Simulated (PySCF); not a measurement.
C2H6As, doublet, at a GFN2-xTB geometry; WB97X/6-31G** in PySCF.

Input for PySCF:
```python
from pyscf import gto, scf, dft

mol = gto.M(
    atom='''
C     1.43165747   -0.26662666    0.83562543
As    0.01549836    0.11970649   -0.48591476
C    -1.48306720   -0.13045273    0.77620648
H     1.31454001   -1.27079246    1.24207516
H     2.41716250   -0.19510628    0.38106464
H     1.38575203    0.43815420    1.66535037
H    -1.47667013   -1.14038904    1.18517416
H    -2.43831371    0.03173823    0.28208196
H    -1.40545812    0.56855762    1.60844936
''',
    basis='6-31g**',
    spin=1,
    verbose=4,
)

mf = dft.UKS(mol)
mf.xc = 'wb97x'
mf.grids.becke_scheme = dft.gen_grid.stratmann
mf.kernel()
mf.analyze()
```

Q: What does PySCF print? Leave out banner, timings and long lists.

A: 
```
PySCF version 2.14.0

[INPUT] verbose = 4
[INPUT] num. atoms = 9
[INPUT] num. electrons = 51
[INPUT] charge = 0
[INPUT] spin (= nelec alpha-beta = 2S) = 1
[INPUT] symmetry False subgroup None
[INPUT] Mole.unit = angstrom
[INPUT] Symbol           X                Y                Z      unit          X                Y                Z       unit  Magmom
[INPUT]  1 C      1.431657470000  -0.266626660000   0.835625430000 AA    2.705440522488  -0.503851364908   1.579103205422 Bohr   0.0
[INPUT]  2 As     0.015498360000   0.119706490000  -0.485914760000 AA    0.029287655780   0.226212481433  -0.918245816284 Bohr   0.0
[INPUT]  3 C     -1.483067200000  -0.130452730000   0.776206480000 AA   -2.802590832326  -0.246519931902   1.466817663313 Bohr   0.0
[INPUT]  4 H      1.314540010000  -1.270792460000   1.242075160000 AA    2.484120598683  -2.401449710562   2.347181878525 Bohr   0.0
[INPUT]  5 H      2.417162500000  -0.195106280000   0.381064640000 AA    4.567775123569  -0.368697434383   0.720107805356 Bohr   0.0
[INPUT]  6 H      1.385752030000   0.438154200000   1.665350370000 AA    2.618691813260   0.827991438328   3.147056100743 Bohr   0.0
[INPUT]  7 H     -1.476670130000  -1.140389040000   1.185174160000 AA   -2.790502122026  -2.155022961056   2.239654572311 Bohr   0.0
[INPUT]  8 H     -2.438313710000   0.031738230000   0.282081960000 AA   -4.607745117672   0.059976562378   0.533057649081 Bohr   0.0
[INPUT]  9 H     -1.405458120000   0.568557620000   1.608449360000 AA   -2.655930926346   1.074418187835   3.039528775632 Bohr   0.0

nuclear repulsion = 179.767902601448
number of shells = 42
number of NR pGTOs = 191
number of NR cGTOs = 90
basis = 6-31g**
ecp = {}

******** <class 'pyscf.dft.uks.UKS'> ********
method = UKS
initial guess = minao
damping factor = 0
level_shift factor = 0
DIIS = <class 'pyscf.scf.diis.CDIIS'>
diis_start_cycle = 1
diis_space = 8
diis_damp = 0
SCF conv_tol = 1e-09
SCF conv_tol_grad = None
SCF max_cycles = 50
direct_scf = True
direct_scf_tol = 1e-13
number electrons alpha = 26  beta = 25
XC library pyscf.dft.libxc version 7.1.2
    S. Lehtola, C. Steigemann, M. J. T. Oliveira, and M. A. L. Marques,  SoftwareX 7, 1–5 (2018)
XC functionals = wb97x
    J.-D. Chai and M. Head-Gordon,  J. Chem. Phys. 128, 084106 (2008)
radial grids:
    Treutler-Ahlrichs [JCP 102, 346 (1995); DOI:10.1063/1.469408] (M4) radial grids

becke partition: Stratmann, Scuseria, Frisch. CPL, 257, 213 (1996); DOI:10.1016/0009-2614(96)00600-8
pruning grids: <function nwchem_prune>
grids dens level: 3
symmetrized grids: False
atomic radii adjust function: <function treutler_atomic_radii_adjust>
small_rho_cutoff = 0
Set gradient conv threshold to 3.16228e-05
tot grids = 107512
init E= -2314.62949368877

cycle= 1 E= -2315.39015138976  delta_E= -0.761  |g|= 0.174  |ddm|= 1.84
cycle= 2 E= -2315.40230993966  delta_E= -0.0122  |g|= 0.108  |ddm|= 0.207
cycle= 3 E= -2315.40538183141  delta_E= -0.00307  |g|= 0.0218  |ddm|= 0.0644
cycle= 4 E= -2315.40574717855  delta_E= -0.000365  |g|= 0.00514  |ddm|= 0.0399
cycle= 5 E= -2315.40577982474  delta_E= -3.26e-05  |g|= 0.00163  |ddm|= 0.0123
cycle= 6 E= -2315.40578314508  delta_E= -3.32e-06  |g|= 0.000721  |ddm|= 0.00385
cycle= 7 E= -2315.40578365909  delta_E= -5.14e-07  |g|= 0.00019  |ddm|= 0.00135
cycle= 8 E= -2315.40578372665  delta_E= -6.76e-08  |g|= 7.03e-05  |ddm|= 0.000502
cycle= 9 E= -2315.40578374089  delta_E= -1.42e-08  |g|= 2.43e-05  |ddm|= 0.000271
cycle= 10 E= -2315.40578374272  delta_E= -1.83e-09  |g|= 7.41e-06  |ddm|= 0.000112
cycle= 11 E= -2315.40578374287  delta_E= -1.46e-10  |g|= 2.16e-06  |ddm|= 3.59e-05
Extra cycle  E= -2315.40578374286  delta_E= 9.09e-13  |g|= 1.21e-06  |ddm|= 5.54e-06
converged SCF energy = -2315.40578374286  <S^2> = 0.75332062  2S+1 = 2.0033179
**** SCF Summaries ****
Total Energy =                       -2315.405783742864514
Nuclear Repulsion Energy =             179.767902601448498
One-electron Energy =                -3578.047638228328651
Two-electron Energy =                 1082.873951884015923
Two-electron Coulomb Energy =         1179.034635360316997
DFT Exchange-Correlation Energy =      -96.160683476301116
**** MO energy ****
                             alpha | beta                alpha | beta
MO #1   energy= -425.617702494109  | -425.61619276317   occ= 1 | 1
MO #2   energy= -53.8557557800749  | -53.8548528296905  occ= 1 | 1
MO #3   energy= -48.1484911863657  | -48.1464363596412  occ= 1 | 1
MO #4   energy= -48.1472171646578  | -48.1452844514355  occ= 1 | 1
MO #5   energy= -48.1460351354105  | -48.1451087255627  occ= 1 | 1
MO #6   energy= -10.2627424893313  | -10.2629322520163  occ= 1 | 1
MO #7   energy= -10.2627167932447  | -10.2629058926587  occ= 1 | 1
MO #8   energy= -7.09113093199587  | -7.08899066426147  occ= 1 | 1
MO #9   energy= -5.15267275291788  | -5.15018008415169  occ= 1 | 1
MO #10  energy= -5.15108670188199  | -5.14698263134265  occ= 1 | 1
MO #11  energy= -5.14681188539716  | -5.14598638953669  occ= 1 | 1
MO #12  energy= -1.72968430752561  | -1.72661804302852  occ= 1 | 1
MO #13  energy= -1.72947140977772  | -1.72600179848581  occ= 1 | 1
MO #14  energy= -1.72640829443221  | -1.72597140629769  occ= 1 | 1
MO #15  energy= -1.72600751809021  | -1.72264646408307  occ= 1 | 1
MO #16  energy= -1.7245121703202   | -1.72252491577604  occ= 1 | 1
MO #17  energy= -0.861382350592495 | -0.85393928475874  occ= 1 | 1
MO #18  energy= -0.810682058503145 | -0.809524739633789 occ= 1 | 1
MO #19  energy= -0.661553310871803 | -0.633432405424085 occ= 1 | 1
MO #20  energy= -0.529157990572236 | -0.525546723349088 occ= 1 | 1
MO #21  energy= -0.526474976735314 | -0.520268930521984 occ= 1 | 1
MO #22  energy= -0.503567608523175 | -0.502026982234772 occ= 1 | 1
MO #23  energy= -0.502198411677089 | -0.497527789498394 occ= 1 | 1
MO #24  energy= -0.413850166557479 | -0.4101426968109   occ= 1 | 1
MO #25  energy= -0.356588361109123 | -0.344097167133763 occ= 1 | 1
MO #26  energy= -0.289990472505353 | -0.0150450732199712 occ= 1 | 0
MO #27  energy= 0.121067137656677  | 0.121302454082005  occ= 0 | 0
MO #28  energy= 0.160457611407416  | 0.162057147234519  occ= 0 | 0
MO #29  energy= 0.196225807827947  | 0.198395345424222  occ= 0 | 0
MO #30  energy= 0.23385552978854   | 0.234028149978582  occ= 0 | 0
MO #31  energy= 0.238107934354181  | 0.236581950442084  occ= 0 | 0
MO #32  energy= 0.269166793304338  | 0.270134886360969  occ= 0 | 0
MO #33  energy= 0.272013750952498  | 0.276716330724157  occ= 0 | 0
MO #34  energy= 0.284921863227237  | 0.284458458870522  occ= 0 | 0

To work with the spin densities directly, `use mulliken_meta_spin()` only printing them here.

 ** Mulliken spin pop alpha/beta on meta-lowdin orthogonal AOs **
 ** Mulliken Spin Density (per AO)  **
spin_pop of  0 C 1s        0.00000
spin_pop of  0 C 2s       -0.00299
spin_pop of  0 C 3s        0.00002
spin_pop of  0 C 2px      -0.00717
spin_pop of  0 C 2py      -0.00323
spin_pop of  0 C 2pz      -0.00797
spin_pop of  0 C 3px       0.00004
spin_pop of  0 C 3py       0.00022
spin_pop of  0 C 3pz       0.00005
spin_pop of  0 C 3dxy      0.00006
spin_pop of  0 C 3dyz      0.00017
spin_pop of  0 C 3dz^2     0.00003
spin_pop of  0 C 3dxz     -0.00001
spin_pop of  0 C 3dx2-y2    0.00004
spin_pop of  1 As 1s        0.00000
spin_pop of  1 As 2s        0.00000
spin_pop of  1 As 3s        0.00001
spin_pop of  1 As 4s        0.01780
spin_pop of  1 As 5s       -0.00024
spin_pop of  1 As 2px       0.00000
spin_pop of  1 As 2py       0.00000
spin_pop of  1 As 2pz       0.00000
spin_pop of  1 As 3px       0.00000
spin_pop of  1 As 3py       0.00007
spin_pop of  1 As 3pz       0.00000
spin_pop of  1 As 4px       0.01827
spin_pop of  1 As 4py       0.88721
spin_pop of  1 As 4pz       0.04916
spin_pop of  1 As 5px       0.00086
spin_pop of  1 As 5py       0.00112
spin_pop of  1 As 5pz       0.00092
spin_pop of  1 As 3dxy     -0.00009
spin_pop of  1 As 3dyz     -0.00009
spin_pop of  1 As 3dz^2    -0.00004
spin_pop of  1 As 3dxz     -0.00002
spin_pop of  1 As 3dx2-y2   -0.00009
spin_pop of  1 As 4dxy      0.00009
spin_pop of  1 As 4dyz      0.00047
spin_pop of  1 As 4dz^2     0.00059
spin_pop of  1 As 4dxz      0.00024
spin_pop of  1 As 4dx2-y2    0.00083
spin_pop of  1 As 5dxy      0.00000
spin_pop of  1 As 5dyz      0.00002
spin_pop of  1 As 5dz^2     0.00003
spin_pop of  1 As 5dxz     -0.00000
spin_pop of  1 As 5dx2-y2    0.00005
spin_pop of  2 C 1s        0.00000
spin_pop of  2 C 2s       -0.00299
spin_pop of  2 C 3s        0.00002
spin_pop of  2 C 2px      -0.00797
spin_pop of  2 C 2py      -0.00294
spin_pop of  2 C 2pz      -0.00746
spin_pop of  2 C 3px       0.00004
spin_pop of  2 C 3py       0.00022
spin_pop of  2 C 3pz       0.00004
spin_pop of  2 C 3dxy      0.00008
spin_pop of  2 C 3dyz      0.00017
spin_pop of  2 C 3dz^2     0.00003
spin_pop of  2 C 3dxz     -0.00002
spin_pop of  2 C 3dx2-y2    0.00002
spin_pop of  3 H 1s        0.01569
spin_pop of  3 H 2s        0.00023
spin_pop of  3 H 2px       0.00001
spin_pop of  3 H 2py       0.00002
spin_pop of  3 H 2pz      -0.00001
spin_pop of  4 H 1s        0.00027
spin_pop of  4 H 2s        0.00000
spin_pop of  4 H 2px       0.00000
spin_pop of  4 H 2py       0.00000
spin_pop of  4 H 2pz      -0.00000
spin_pop of  5 H 1s        0.01569
spin_pop of  5 H 2s        0.00023
spin_pop of  5 H 2px       0.00000
spin_pop of  5 H 2py       0.00002
spin_pop of  5 H 2pz      -0.00000
spin_pop of  6 H 1s        0.01569
spin_pop of  6 H 2s        0.00023
spin_pop of  6 H 2px       0.00000
spin_pop of  6 H 2py       0.00002
spin_pop of  6 H 2pz      -0.00001
spin_pop of  7 H 1s        0.00027
spin_pop of  7 H 2s        0.00000
spin_pop of  7 H 2px       0.00000
spin_pop of  7 H 2py       0.00000
spin_pop of  7 H 2pz      -0.00000
spin_pop of  8 H 1s        0.01569
spin_pop of  8 H 2s        0.00023
spin_pop of  8 H 2px       0.00001
spin_pop of  8 H 2py       0.00001
spin_pop of  8 H 2pz      -0.00000
 ** Mulliken Spin Density (per atom)  **
spin density of  0 C =     -0.02075
spin density of  1 As =      0.97717
spin density of  2 C =     -0.02075
spin density of  3 H =      0.01594
spin density of  4 H =      0.00028
spin density of  5 H =      0.01594
spin density of  6 H =      0.01594
spin density of  7 H =      0.00028
spin density of  8 H =      0.01594
 ** Mulliken pop alpha/beta on meta-lowdin orthogonal AOs **
 ** Mulliken pop       alpha | beta **
In total            26.00000 | 25.00000
 ** Mulliken atomic charges   ( Nelec_alpha | Nelec_beta ) **
charge of  0C =     -0.47457  (     3.22691      3.24766 )
charge of  1As =      0.25480  (    16.86118     15.88401 )
charge of  2C =     -0.47457  (     3.22691      3.24766 )
charge of  3H =      0.11459  (     0.45068      0.43474 )
charge of  4H =      0.11801  (     0.44113      0.44086 )
charge of  5H =      0.11458  (     0.45068      0.43474 )
charge of  6H =      0.11457  (     0.45069      0.43474 )
charge of  7H =      0.11801  (     0.44113      0.44086 )
charge of  8H =      0.11458  (     0.45068      0.43474 )
Dipole moment(X, Y, Z, Debye): -0.04157, -0.32180,  1.30579
```
